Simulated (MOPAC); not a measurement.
MOPAC input (PM3):

```
PM3 PRECISE GNORM=0.05 LET XYZ CHARGE=1 GEO-OK AUX(PRECISION=9) THREADS=1
C3H9O

O     0.09041697 1    1.37791382 1   -0.18779456 1
C    -0.00982598 1   -0.13004891 1    0.40195624 1
H     0.91810424 1    1.83476373 1    0.04877502 1
H    -0.00181154 1    0.04836753 1    1.47563666 1
C    -1.32283362 1   -0.63858445 1   -0.10532915 1
C     1.22945583 1   -0.80489250 1   -0.09674474 1
H    -1.33371987 1   -0.70917591 1   -1.19240562 1
H     1.23837083 1   -0.87677422 1   -1.18375461 1
H    -2.16546243 1   -0.03824823 1    0.24093732 1
H     2.14052577 1   -0.31882789 1    0.25542016 1
H    -1.46007508 1   -1.64261112 1    0.30298611 1
H     1.23250793 1   -1.81806075 1    0.31204239 1
H    -0.67255296 1    1.93841150 1    0.04342497 1
```

From the last part of the output:

```
                                                       MOPAC v23.2.5 Linux

          FINAL HEAT OF FORMATION =        132.27277 KCAL/MOL =     553.42925 KJ/MOL

          COSMO AREA              =        108.97 SQUARE ANGSTROMS
          COSMO VOLUME            =         94.62 CUBIC ANGSTROMS

          GRADIENT NORM           =          0.03067          =       0.00851 PER ATOM
          IONIZATION POTENTIAL    =         17.764584 EV
          HOMO LUMO ENERGIES (EV) =        -17.765 -5.909
          NO. OF FILLED LEVELS    =         13
          MOLECULAR WEIGHT        =         61.1035         POINT GROUP:  Cs

          MOLECULAR DIMENSIONS (Angstroms)

            Atom       Atom       Distance
            H    10    H     9     4.34532
            H    13    H    11     3.56285
            H     7    H     4     2.76877

          SCF CALCULATIONS        =         30

   ATOM   CHEMICAL          X               Y               Z
  NUMBER   SYMBOL      (ANGSTROMS)     (ANGSTROMS)     (ANGSTROMS)

     1       O          0.08877474  *   1.35194771  *  -0.21027134  *
     2       C         -0.00777946  *  -0.09771816  *   0.41892351  *
     3       H          0.91490956  *   1.76317862  *   0.08341419  *
     4       H         -0.00098843  *   0.06370101  *   1.52574270  *
     5       C         -1.31101686  *  -0.62515220  *  -0.10418334  *
     6       C          1.21950054  *  -0.78998299  *  -0.09567407  *
     7       H         -1.33832740  *  -0.69776989  *  -1.20269466  *
     8       H          1.24451034  *  -0.86600688  *  -1.19401054  *
     9       H         -2.18023494  *  -0.03381273  *   0.22248363  *
    10       H          2.15587039  *  -0.31626477  *   0.23706211  *
    11       H         -1.46481981  *  -1.64611254  *   0.28359982  *
    12       H          1.23695856  *  -1.82210382  *   0.29267913  *
    13       H         -0.67893909  *   1.86704397  *   0.07811461  *

                             CARTESIAN COORDINATES

   1    O        0.088774745     1.351947707    -0.210271344
   2    C       -0.007779461    -0.097718165     0.418923507
   3    H        0.914909562     1.763178619     0.083414194
   4    H       -0.000988430     0.063701006     1.525742695
   5    C       -1.311016862    -0.625152205    -0.104183345
   6    C        1.219500541    -0.789982987    -0.095674065
   7    H       -1.338327398    -0.697769886    -1.202694662
   8    H        1.244510345    -0.866006875    -1.194010538
   9    H       -2.180234939    -0.033812734     0.222483631
  10    H        2.155870395    -0.316264772     0.237062107
  11    H       -1.464819814    -1.646112545     0.283599822
  12    H        1.236958557    -1.822103823     0.292679127
  13    H       -0.678939092     1.867043972     0.078114607

           Empirical Formula: C3 H9 O  =    13 atoms

      MOLECULAR POINT GROUP   :   Cs

                  EIGENVALUES
 -47.56199 -39.83028 -32.98299 -27.05553 -25.88725 -24.39663 -22.00070 -20.64778
 -19.98975 -18.77373 -18.17996 -18.00789 -17.76458  -5.90860  -3.35036  -2.78504
  -2.64895  -2.09731  -1.75864  -0.82103  -0.64875  -0.63477  -0.60232  -0.48038
  -0.34101

              NET ATOMIC CHARGES AND DIPOLE CONTRIBUTIONS

  ATOM NO.   TYPE          CHARGE      No. of ELECS.   s-Pop       p-Pop
    1          O          -0.079004        6.0790     1.71547     4.36354
    2          C           0.174369        3.8256     1.21732     2.60831
    3          H           0.287051        0.7129     0.71295
    4          H           0.097219        0.9028     0.90278
    5          C          -0.187448        4.1874     1.14609     3.04135
    6          C          -0.187450        4.1875     1.14609     3.04136
    7          H           0.100189        0.8998     0.89981
    8          H           0.100189        0.8998     0.89981
    9          H           0.083609        0.9164     0.91639
   10          H           0.083608        0.9164     0.91639
   11          H           0.120308        0.8797     0.87969
   12          H           0.120309        0.8797     0.87969
   13          H           0.287052        0.7129     0.71295
 DIPOLE           X         Y         Z       TOTAL
 POINT-CHG.     0.171     2.679     0.942     2.845
 HYBRID         0.039     0.619     0.481     0.785
 SUM            0.210     3.298     1.423     3.598

          ATOMIC ORBITAL ELECTRON POPULATIONS

     Atom    s        px        py        pz
    1  O   1.71547   1.27845   1.35973   1.72535
    2  C   1.21732   1.00488   0.64928   0.95415
    3  H   0.71295
    4  H   0.90278
    5  C   1.14609   0.93235   1.05171   1.05730
    6  C   1.14609   0.94620   1.03729   1.05786
    7  H   0.89981
    8  H   0.89981
    9  H   0.91639
   10  H   0.91639
   11  H   0.87969
   12  H   0.87969
   13  H   0.71295

 **********************
 *                    *
 * JOB ENDED NORMALLY *
 *                    *
 **********************

 == MOPAC DONE ==
```

The dipole moment of an ion depends on the origin.
